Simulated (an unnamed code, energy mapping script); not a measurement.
# CrTe2Au: energy mapping under r²SCAN+U (1.22 eV)

Wanted: the magnetic order of CrTe2Au, its couplings and an estimate of its ordering temperature, by r²SCAN+U (1.22 eV).

Program: the unnamed code. Level of theory: r²SCAN with U = 1.22 eV on Cr d, ortho-atomic projectors; plane waves, U on orthogonalised atomic orbitals unless named otherwise, collinear spin, no spin–orbit coupling. Results are calculated unless marked as measured.

## (1) The structure

Symmetry: R3m, No. 160, trigonal system. Conventional cell: a = 4.363 Å, b = 4.363 Å, c = 20.612 Å, α = 90.00°, β = 90.00°, γ = 120.00°. Nearest to Cr lie 6 Te at 2.83 to 3.06 Å and 1 Au at 2.92 Å. Nearest to Au lie 4 Te at 2.67 to 2.78 Å and 1 Cr at 2.92 Å. Te has 1 Au at 2.67 Å and 3 Cr at 2.83 Å nearest. Nearest to Te lie 3 Au at 2.78 Å and 3 Cr at 3.06 Å. invented: CrAgS2 (R3m) with Te for S, Au for Ag. Farther neighbours and most contacts between anions are not listed.

This cell was built for the study (invented: CrAgS2 (R3m) with Te for S, Au for Ag), not taken from an experiment; the compound need not form in this structure.

The cell was relaxed beforehand in the unnamed code under PBE with U = 4.02 eV on Cr d, ortho-atomic projectors, from parallel moments.

A Hubbard U penalises fractional filling of the shell. It raises the cost of virtual hops to the neighbours, so couplings that rest on such hops usually weaken.

## (2) Which atoms carry moments

One run in the crystal's own cell, under PBEsol with U = 3.85 eV on Cr d, ortho-atomic projectors, shows which elements keep a moment. Transition or f elements with 0.3 μB or more enter the spin model; moments induced on other atoms do not.

Input file input.yaml:

```yaml
crystal:
  lattice:
    - [2.181548877, 1.259517989, 6.870716408]
    - [-2.181548877, 1.259517989, 6.870716408]
    - [0.0, -2.519035504, 6.870716495]
  atoms:
    - { symbol: Cr, position: [0.999401068, 0.999401068, 0.999401068], spin: 3.0 }
    - { symbol: Au, position: [0.14111369, 0.14111369, 0.14111369] }
    - { symbol: Te, position: [0.270645982, 0.270645982, 0.270645982] }
    - { symbol: Te, position: [0.750239261, 0.750239261, 0.750239261] }
magnetization:
  spin_polarized: true
kpoints:
  mp_grid: { grid: [7, 7, 7] }
hamiltonian:
  xc: pbesol
  hubbard:
    sites: [{ species: Cr, l: d, u_eff: 3.85 }]
    projectors: ortho-atomic
scf:
  occupations: { method: fermi_dirac, width: 0.05 }
output:
  eigenvalues: true
```

Launch:

```console
$ dft run input.yaml --threads 4 --pin off --max-ram 8192MiB --backend cpu --events-out ev --progress --plain --runs-dir out
```

Numbers of over 12 decimals in the logs are rounded to 6 here.

The program printed:

```text
basis.fft_grid_basis auto: the FFT boxes are laid along the combinations [[1, 0, -1], [0, 1, -1], [0, 0, 1]] of the cell's own vectors, 4.363, 4.363 and 7.318 Å long. The dense box has 30×30×50 points. Along the cell's own vectors, as sized, it would have 50×50×50, 2.78 times as many. Of the 6 symmetry operations that the crystal satisfies within crystal.symmetry.tolerance (time reversal apart; of a slab, those that  [...]
Engine: dft, aarch64-unknown-linux-gnu
Pseudopotentials: kind: paw
Pseudopotential: Cr, paw, valence charge 14, recommended cutoff 420 eV (normal), Cr.paw
Pseudopotential: Au, paw, valence charge 19, recommended cutoff 420 eV (normal), Au.paw
Pseudopotential: Te, paw, valence charge 16, recommended cutoff 420 eV (normal), Te.paw
Functional definition: PBEsol
  exchange = pbesol_x
  correlation = pbesol_c
Crystal: 4 atoms, lattice volume = 113.272 Å³
Basis set: ecut = 420 eV, 2219 PW (Γ), FFT grids on a1−a3, a2−a3, a3
Bands: 41, of which v1, the nominal top of the filled ones, is band 33 counted from 1 (32 counted from 0)
Symmetry: 6 space group operations
Space group: R3m (ITA 160), of the structure as read, at distance tolerance 4.8e-5 Å
Magnetic group: BNS 160.65 (UNI 1295), of the structure as read, at distance tolerance 4.8e-5 Å
k-points: 44 of 343 (time reversal used)
Non-local potential: Cr, projectors of the file, l = 0: 3, l = 1: 2, l = 2: 3, l = 3: 1
Non-local potential: Au, projectors of the file, l = 0: 3, l = 1: 2, l = 2: 2, l = 3: 1
Non-local potential: Te, projectors of the file, l = 0: 2, l = 1: 2, l = 2: 2, l = 3: 2
PAW form: soft (Blöchl's): semilocal exchange-correlation on the pseudo side does not see the compensation charge
PAW frozen core: Cr, regenerated for the run's functional, and the local potential with it (the file was generated under x = pbe(κ = 0.804, μ = 0.219515), c = pbe(β = 0.066725))
PAW frozen core: Au, regenerated for the run's functional, and the local potential with it (the file was generated under x = pbe(κ = 0.804, μ = 0.219515), c = pbe(β = 0.066725))
PAW frozen core: Te, regenerated for the run's functional, and the local potential with it (the file was generated under x = pbe(κ = 0.804, μ = 0.219515), c = pbe(β = 0.066725))
PAW one-centre angular grid: Cr, 590 points (default); XC on 64 Gauss nodes
PAW one-centre angular grid: Au, 590 points (default); XC on 64 Gauss nodes
PAW one-centre angular grid: Te, 590 points (default); XC on 64 Gauss nodes
Initial density: superposition of atomic densities (chi_scale 0.1, normalization cell, long waves kept (reshape's long-wave potential 0.26 eV rms))
Starting moments: Σ|m| = 3 μB on 1 of 4 sites
Initial wavefunctions: pseudopotential atomic-orbital guess
[...]
SCF iter  17: F=—  HF=-30157.416811 eV  |F-HF|=—  |Δ(HF+E_count)|=   4.56e-4  Δρ=9.45e-5 (↑9.45e-5 ↓4.33e-5)  dr2=1.25e-5  dr2_m=4.21e-6  M=3.479 μB ∫|m|=5.130 μB  β_m=0.82  ethr=1.32e-7  ⟨swp⟩=2.0  Hψ=6322  notcnv=0  defer=147
SCF iter  18: F=—  HF=-30157.416815 eV  |F-HF|=—  |Δ(HF+E_count)|=   4.22e-6  Δρ=1.11e-4 (↑1.11e-4 ↓2.31e-5)  dr2=1.61e-5  dr2_m=2.56e-6  M=3.478 μB ∫|m|=5.130 μB  β_m=0.66  ethr=1.92e-8  ⟨swp⟩=2.0  Hψ=6241  notcnv=0  defer=147
SCF iter  19: F=—  HF=-30157.416814 eV  |F-HF|=—  |Δ(HF+E_count)|=   1.68e-6  Δρ=3.80e-5 (↑3.80e-5 ↓1.11e-5)  dr2=2.02e-6  dr2_m=2.64e-7  M=3.478 μB ∫|m|=5.131 μB  β_m=0.83  ethr=1.92e-8  ⟨swp⟩=2.0  Hψ=3928  notcnv=0  defer=147
SCF iter  20: F=—  HF=-30157.416814 eV  |F-HF|=—  |Δ(HF+E_count)|=   1.41e-7  Δρ=8.85e-6 (↑8.85e-6 ↓3.16e-6)  dr2=1.30e-7  dr2_m=1.29e-8  M=3.479 μB ∫|m|=5.131 μB  β_m=0.81  ethr=3.10e-9  ⟨swp⟩=1.6  Hψ=3803  notcnv=0  defer=147
SCF iter  21: F=-30157.416814 eV  HF=-30157.416814 eV  |F-HF|=2.80e-10  |Δ(HF+E_count)|=   7.44e-9  Δρ=1.03e-6 (↑1.03e-6 ↓8.39e-7)  dr2=9.90e-9  dr2_m=9.11e-11  M=3.479 μB ∫|m|=5.131 μB  ethr=1.54e-10  ⟨swp⟩=10.9  Hψ=11833  notcnv=0
SCF 1 converged in 21 iterations: F = -30157.416814 eV  dr2 = 9.90e-9
[...]
SCF converged after 21 iterations
Magnetization: 3.4786 μB (34.2393 up, 30.7607 down)
Absolute magnetization: 5.1358 μB (∫|ρ↑−ρ↓|, with the PAW one-centre terms)
Spin contamination: 0.7291 ħ² per cell (⟨S²⟩ above its minimum at these occupations)
Per-site moments (μB) at R_I (Å): [(3.910442, 1.165513), (-0.076161, 1.101350), (-0.261175, 1.101350), (-0.182443, 1.148518)]
Free energy (F): -30157.416814 eV
Harris-Foulkes:  -30157.416814 eV  (|F-HF|=2.80e-10)
Internal energy: -30157.402819 eV  (E = F + TS)
E sigma→0 (E₀):  -30157.409816 eV
Entropy (-TS):   -0.013995 eV (-3.499 meV/atom)
Fermi energy:    9.239986 eV
--- Per-component energies (eV) ---
  E_band       = -1191.517814
  E_kinetic    = 1306.645005
  E_local      = -7382.915356  (includes V_loc(G=0)·N_el)
  E_nonlocal   = -450.212744
  E_hartree    = 3685.273830
  E_xc         = -607.800880
  E_vxc        = -655.024148  (∫ρ·V_xc dr)
  E_hubbard    = 1.197891  (on-site DFT+U / exact-exchange correction)
  E_vhub       = -6.973321  (the Hubbard potential's part of the band-sum identity)
  E_paw        = -19909.505287  (= ΣΔE_a)
  E_vpaw       = -1373.584382  (= ΣTr[D̂ρ^β])
  E_aug_tail   = 0.001355  (compensation charges beyond the density's cutoff)
  E_ewald      = -6801.305741
  E_core_change = 1.219109  (= ΣΔE_core)
  E_smearing   = -0.013995  (= −TS)
  E_closure    = 0.000000  (closes the sum)
  Σ components = -30157.416814   (vs F -30157.416814, Δ=0.00e0)
--- Band table (eV; the first three rows and the last of 88) ---
  k-point 0 ↑: bands = [... 29 lower, 6.7405, 7.2013, 9.6504, 9.8035, 9.8035, 10.3562, 10.3562, 10.5079, ... 4 higher]
  k-point 1 ↑: bands = [... 29 lower, 6.7293, 7.1527, 8.3783, 9.5044, 9.5091, 10.0121, 10.1998, 11.5713, ... 4 higher]
  k-point 2 ↑: bands = [... 29 lower, 6.6420, 6.9872, 7.3909, 8.3661, 8.8746, 9.6010, 9.8982, 12.4719, ... 4 higher]
  k-point 43 ↓: bands = [... 29 lower, 8.7982, 9.1111, 11.7331, 13.0814, 13.4894, 13.6252, 14.0757, 14.1287, ... 4 higher]
Occupation matrices written to <dir>
```

The job ended after 25 s (4 threads of Arm Neoverse V1, shared host; peak memory 0.66 GiB; 96 s of CPU time).

Spin moment in the sphere by atom:

| atom | spin moment in the sphere (μB) |
| --- | --- |
| Cr1 | 3.91 |
| Au2 | -0.08 |
| Te3 | -0.26 |
| Te4 | -0.18 |

The run ends ferromagnetic; Cr carries the moments.

## (3) One set of occupation matrices for all orders

A corrected shell can settle in several orbital fillings. One parallel run, with an occupation width a fifth wider than the orders use, therefore is to supply the occupation matrices. All orders start from them.

input.yaml, the sections that differ from step 2:

```yaml
kpoints:
  mp_grid: { grid: [10, 10, 10] }
hamiltonian:
  xc: r2scan
  hubbard:
    sites: [{ species: Cr, l: d, u_eff: 1.22 }]
    projectors: ortho-atomic
scf:
  occupations: { method: fermi_dirac, width: 0.048 }
# crystal, magnetization, output: as in step 2
```

The program printed:

```text
[...]
Crystal: 4 atoms, lattice volume = 113.272 Å³
Basis set: ecut = 500 eV, 2887 PW (Γ), FFT grids on a1−a3, a2−a3, a3, exchange–correlation on 128×128×216 points (64 copies of the dense FFT grid, shifted against one another)
Bands: 41, of which v1, the nominal top of the filled ones, is band 33 counted from 1 (32 counted from 0)
Symmetry: 6 space group operations
[...]
k-points: 116 of 1000 (time reversal used)
[...]
Starting moments: Σ|m| = 3 μB on 1 of 4 sites
[...]
SCF iter   1: F=—  HF=-30545.263868 eV  |F-HF|=—  |Δ(HF+E_count)|=         —  Δρ=1.52e-1 (↑1.17e-1 ↓1.52e-1)  dr2=2.18e2  dr2_τ=1.23e0  dr2_m=5.23e-1  M=2.653 μB ∫|m|=2.712 μB  β_m=0.30  ethr=3.10e-3  ⟨swp⟩=7.1  Hψ=38955  notcnv=0  defer=3
[...]
SCF iter  11: F=—  HF=-30536.079650 eV  |F-HF|=—  |Δ(HF+E_count)|=   1.49e-2  Δρ=9.38e-4 (↑9.38e-4 ↓3.64e-4)  dr2=8.57e-4  dr2_τ=2.23e-5  dr2_m=3.68e-4  M=3.214 μB ∫|m|=4.868 μB  β_m=1.20  ethr=1.88e-6  ⟨swp⟩=2.0  Hψ=18401  notcnv=0  defer=481
[...]
spin-set hold released at iteration 11 (site moments contracting): the magnetisation degrees of freedom join the quasi-Newton model from the next iteration; the mixer history was flushed
SCF iter  12: F=—  HF=-30536.087884 eV  |F-HF|=—  |Δ(HF+E_count)|=   8.23e-3  Δρ=6.52e-4 (↑6.52e-4 ↓4.72e-4)  dr2=1.56e-4  dr2_τ=9.69e-6  dr2_m=3.10e-4  M=3.219 μB ∫|m|=4.893 μB  β_m=1.20  ethr=1.32e-6  ⟨swp⟩=2.0  Hψ=16337  notcnv=0  defer=481  κ⁻¹=1.0e0(r=1)
[...]
SCF iter  22: F=-30536.094392 eV  HF=-30536.094392 eV  |F-HF|=3.59e-8  |Δ(HF+E_count)|=   8.05e-9  Δρ=1.72e-6 (↑1.72e-6 ↓1.66e-6)  dr2=3.40e-8  dr2_τ=9.44e-11  dr2_m=5.05e-10  M=3.224 μB ∫|m|=4.937 μB  ethr=1.54e-10  ⟨swp⟩=10.9  Hψ=32593  notcnv=0
SCF 1 converged in 22 iterations: F = -30536.094392 eV  dr2 = 3.40e-8
[...]
this state was not tested for a lower state beside it, because the mixer in use, unlike msr1, does not test its closes by its own steps (another_mixer; see scf.mixing.algorithm and scf.lower_state_search)
SCF converged after 22 iterations
Magnetization: 3.2243 μB (34.1122 up, 30.8878 down)
Absolute magnetization: 4.9434 μB (∫|ρ↑−ρ↓|, with the PAW one-centre terms)
[...]
Per-site moments (μB) at R_I (Å): [(3.739225, 1.165513), (-0.084676, 1.101350), (-0.246741, 1.101350), (-0.204201, 1.148518)]
Free energy (F): -30536.094392 eV
[...]
Internal energy: -30536.079763 eV  (E = F + TS)
E sigma→0 (E₀):  -30536.087078 eV
Entropy (-TS):   -0.014628 eV (-3.657 meV/atom)
Fermi energy:    9.354828 eV
[...]
--- Band table (eV; the first three rows and the last of 232) ---
  k-point 0 ↑: bands = [... 29 lower, 7.1951, 7.5172, 9.8521, 9.8521, 9.8720, 10.5500, 10.5500, 10.8181, ... 4 higher]
  k-point 1 ↑: bands = [... 29 lower, 7.1788, 7.4903, 8.9088, 9.6955, 10.0489, 10.1718, 10.4701, 11.5100, ... 4 higher]
  k-point 2 ↑: bands = [... 29 lower, 7.0994, 7.3900, 8.0073, 9.2588, 9.3081, 10.0407, 10.2841, 12.3997, ... 4 higher]
  k-point 115 ↓: bands = [... 29 lower, 9.1521, 9.1521, 11.3981, 12.5536, 12.5536, 13.6568, 13.7375, 13.7375, ... 4 higher]
Occupation matrices written to <dir>
```

The job ended after 2.7 min (4 threads; peak memory 1.5 GiB).

Read from the output:

* final state: ferromagnetic
* electrons in the corrected shells: 4.795 e
* largest moment: 3.739 μB

## (4) Order 1: parallel, cell A of 8 atoms

Each cell gets its own parallel run on the same mesh, so that most of the mesh error cancels in the differences.

Input file input.yaml:

```yaml
crystal:
  lattice:
    - [2.181548877, -3.778553493, 8.7e-08]
    - [2.181548877, 1.259517989, 6.870716408]
    - [-6.544646631, -3.778553493, 8.7e-08]
  atoms:
    - { symbol: Cr, position: [0.5, 0.998203204, 0.499401068], spin: 3.0 }
    - { symbol: Cr, position: [0.0, 0.998203204, 0.999401068], spin: 3.0 }
    - { symbol: Au, position: [0.5, 0.42334107, 0.64111369] }
    - { symbol: Au, position: [0.0, 0.42334107, 0.14111369] }
    - { symbol: Te, position: [0.5, 0.811937946, 0.770645982] }
    - { symbol: Te, position: [0.0, 0.811937946, 0.270645982] }
    - { symbol: Te, position: [0.5, 0.250717783, 0.250239261] }
    - { symbol: Te, position: [0.0, 0.250717783, 0.750239261] }
magnetization:
  spin_polarized: true
kpoints:
  mp_grid: { grid: [8, 6, 5] }
hamiltonian:
  xc: r2scan
  hubbard:
    sites:
      - { species: Cr, l: d, u_eff: 1.22 }
      - { site: 0, l: d, u_eff: 1.22, starting_ns: [{ spin: up, occupation_matrix: cr1_major }, { spin: down, occupation_matrix: cr1_minor }] }
      - { site: 1, l: d, u_eff: 1.22, starting_ns: [{ spin: up, occupation_matrix: cr1_major }, { spin: down, occupation_matrix: cr1_minor }] }
    projectors: ortho-atomic
    occupation_matrices:
      cr1_major:
        matrix:
          - [0.97, 0.0, 0.0, 0.0, 0.0]
          - [0.0, 0.827, 0.0, 0.0, 0.126]
          - [0.0, 0.0, 0.827, 0.126, 0.0]
          - [0.0, 0.0, 0.126, 0.887, 0.0]
          - [0.0, 0.126, 0.0, 0.0, 0.887]
      cr1_minor:
        matrix:
          - [0.053, 0.0, 0.0, 0.0, 0.0]
          - [0.0, 0.094, 0.0, 0.0, -0.051]
          - [0.0, 0.0, 0.094, -0.051, 0.0]
          - [0.0, 0.0, -0.051, 0.078, 0.0]
          - [0.0, -0.051, 0.0, 0.0, 0.078]
scf:
  occupations: { method: fermi_dirac, width: 0.04 }
output:
  eigenvalues: true
  write_density: true
  write_potential: true
  elf: true
  volumetric_format: npy
```

The program printed:

```text
[...]
Crystal: 8 atoms, lattice volume = 226.544 Å³
Basis set: ecut = 500 eV, 5759 PW (Γ), exchange–correlation on 128×216×240 points (64 copies of the dense FFT grid, shifted against one another)
Bands: 82, of which v1, the nominal top of the filled ones, is band 65 counted from 1 (64 counted from 0)
Symmetry: 4 space group operations
[...]
k-points: 80 of 240 (time reversal used)
[...]
Starting moments: Σ|m| = 6 μB on 2 of 8 sites
[...]
SCF iter   1: F=—  HF=-61089.820911 eV  |F-HF|=—  |Δ(HF+E_count)|=         —  Δρ=1.40e-1 (↑1.16e-1 ↓1.40e-1)  dr2=3.96e2  dr2_τ=2.24e0  dr2_m=5.49e-1  M=5.698 μB ∫|m|=5.787 μB  β_m=0.30  ethr=3.10e-3  ⟨swp⟩=6.1  Hψ=49755  notcnv=0  defer=51
[...]
SCF iter  22: F=-61072.179872 eV  HF=-61072.179872 eV  |F-HF|=4.72e-8  |Δ(HF+E_count)|=   5.16e-8  Δρ=2.06e-6 (↑2.01e-6 ↓2.06e-6)  dr2=4.87e-8  dr2_τ=2.66e-10  dr2_m=1.45e-9  M=6.435 μB ∫|m|=9.883 μB  ethr=7.69e-11  ⟨swp⟩=10.0  Hψ=55104  notcnv=0
SCF 1 converged in 22 iterations: F = -61072.179872 eV  dr2 = 4.87e-8
[...]
SCF converged after 22 iterations
Magnetization: 6.4351 μB (68.2176 up, 61.7824 down)
Absolute magnetization: 9.8967 μB (∫|ρ↑−ρ↓|, with the PAW one-centre terms)
[...]
Per-site moments (μB) at R_I (Å): [(3.739173, 1.165513), (3.739173, 1.165513), (-0.085947, 1.101350), (-0.085947, 1.101350), (-0.247390, 1.101350), (-0.247390, 1.101350), (-0.205904, 1.148518), (-0.205904, 1.148518)]
Free energy (F): -61072.179872 eV
[...]
Internal energy: -61072.155957 eV  (E = F + TS)
E sigma→0 (E₀):  -61072.167915 eV
Entropy (-TS):   -0.023915 eV (-2.989 meV/atom)
Fermi energy:    9.359514 eV
[...]
--- Specified on-site occupations, and those of the state reported ---
  electrons in the specified blocks: 9.5900 specified, 9.5898 found
  site 1 (l=d) ↑: largest change of an orbital's occupation 0.0029; electrons 4.3980 specified, 4.3988 found; spectral distance 0.0033
[...]
site 1 (l=d) ↓: largest change of an orbital's occupation 0.0006; electrons 0.3970 specified, 0.3961 found; spectral distance 0.0008
[...]
--- Band table (eV; the first three rows and the last of 160) ---
  k-point 0 ↑: bands = [... 61 lower, 7.5183, 7.5580, 7.6210, 8.1991, 9.8526, 9.8545, 9.8736, 10.2238, ... 13 higher]
  k-point 1 ↑: bands = [... 61 lower, 7.4859, 7.7537, 7.8829, 8.0443, 8.8878, 9.6036, 10.0804, 10.1596, ... 13 higher]
  k-point 2 ↑: bands = [... 61 lower, 7.4649, 7.6594, 7.9609, 8.4205, 8.4634, 9.0445, 9.2447, 10.2512, ... 13 higher]
  k-point 79 ↓: bands = [... 61 lower, 8.5954, 10.9172, 10.9172, 12.5515, 12.5515, 12.7571, 12.7571, 13.0876, ... 13 higher]
Occupation matrices written to <dir>
```

It took 6.9 min on 4 threads; peak memory 3.3 GiB; 27 min of CPU time.

Spin moment in the sphere by atom:

| atom | spin moment in the sphere (μB) |
| --- | --- |
| Cr1 | 3.74 |
| Cr2 | 3.74 |
| Au3 | -0.09 |
| Au4 | -0.09 |
| Te5 | -0.25 |
| Te6 | -0.25 |
| Te7 | -0.21 |
| Te8 | -0.21 |

The run ends ferromagnetic.

Spin density in the bc plane at fractional x = 0.000, with atoms of Cr and Au and Te within 0.2 Å of it.

Ten even steps from '0' (-0.1 e/Å³) to '9' (4.9 e/Å³), each cell a mean:
```
61000000000000000026
10000000000000000012
00000000000000000000
00000000000000000000
00000000000000000000
00000000000000000000
00000000000000000000
00000000000000000000
00000000000000000000
00000000000000000000
00000000000000000000
00000000000000000000
00000000000000000000
00000000000000000000
00000000000000000000
00000000000000000000
00000000000000000000
11000000000000000000
43100000000000000001
94100000000000000016
```
Columns run along b (7.3 Å), rows up along c (7.6 Å). Atoms in or near the plane, at fractional coordinates: Cr at (0.00, 0.00), Au at (0.42, 0.14), Te at (0.81, 0.27), Te at (0.25, 0.75).

ELF in the bc plane at fractional x = 0.000, with atoms of Cr and Au and Te within 0.2 Å of it. It is the smooth field of the valence electrons, not physical close to the nuclei.

Ten even steps from '_' (0.01) to '@' (0.93), each cell a mean:
```
@@++..::--------::::..________....::##@@
++..::++**++++++++--..________....::==**
..::++**++====++**++::________........::
..++**++::....==****::__________........
--****--______==**++::____________..__..
==**++::____::++**--..__________________
==**++==::--==++==..____________________
--****++++++++==::______________________
..==++**++++--..________________________
....::--::..__________________..::----::
--..________________________::++******++
==::________________......--++****++++**
++::____________..::::::::++++==----==++
++::________..::::----::--++==::____--++
++::______..::--======--==++--______--++
==........::--++++**++--==++--....--++**
::......::::==**####++--==++======**##==
--==::..::--==**##**++----******####==::
%%##==..::--==++++++--::::==**##**--::++
@@%%==..::::--------::....::----::..++@@
```
Columns run along b (7.3 Å), rows up along c (7.6 Å). Atoms in or near the plane, at fractional coordinates: Cr at (0.00, 0.00), Au at (0.42, 0.14), Te at (0.81, 0.27), Te at (0.25, 0.75).

[end of part 1 of 3]

[Logs and program files are shortened in this print: banners, set-up blocks, solver, clock and traceback lines can be left out without a mark of their own.]

[Logs are printed without paths, hosts, clocks, repeated set-up lines and the standing remarks that a program may print on its own settings, such as how far it seeks lower states.]

[Hosts, paths, dates, database ids (printed as entryN), source tags and the programs' standing remarks are cut or masked in the printed files.]

[Where a cell is said to come from a database of computed structures, the database is the Materials Project.]
